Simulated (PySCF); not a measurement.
Gas-phase reaction: HgCl₂ + 2 H ⇌ Hg + 2 HCl

Method: PySCF energies plus ideal-gas RRHO corrections (1 bar). † marks an energy on the PBE0/def2-TZVP geometry and frequencies. Open shells (unrestricted): H (multiplicity 2); the rest are closed-shell singlets. Hg: scalar-relativistic def2 core potential, no spin-orbit coupling.

ωB97M-V/def2-TZVP† gives ΔH°(298 K) = -393 kJ.

What do PBE0/def2-QZVP†, PBE0/def2-SVP†, r2SCAN/def2-TZVP† give?

PBE0/def2-QZVP†: -395 kJ; PBE0/def2-SVP†: -410 kJ; r2SCAN/def2-TZVP†: -393 kJ. For scale, ΔH°(298 K) is -393 kJ at this level, -385 kJ at ωB97X-V/def2-TZVP†, and runs from -450 to -315 kJ over the 17 levels computed.
